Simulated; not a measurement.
Species: CF (charge +1, singlet). SMILES: [C][F+]
Geometry: optimised at B3LYP-D3(BJ)/def2-TZVP.

Computed values are from the program. Valence correlation only, unless marked. Open shells are spin-unrestricted. Spin-orbit coupling is left out. Non-relativistic. CBS(X,Y): correlation extrapolated as X^-3; Hartree-Fock from the larger set (for Q and 5 zeta extrapolated as (X+1)exp(-9√X)).

What is the vertical electron affinity (to the doublet; negative means unbound) at CCSD(T)/CBS(aug-cc-pVTZ,aug-cc-pVQZ)?

8.65 eV.

What is the vertical ionisation energy (to the doublet) at CCSD(T)/CBS(aug-cc-pVTZ,aug-cc-pVQZ)?

25.99 eV.

What is the T1 diagnostic at CCSD/cc-pV5Z?

0.020.

What is the total energy at CCSD(T)/CBS(cc-pVQZ,cc-pV5Z)?

-137.3361 Eh.
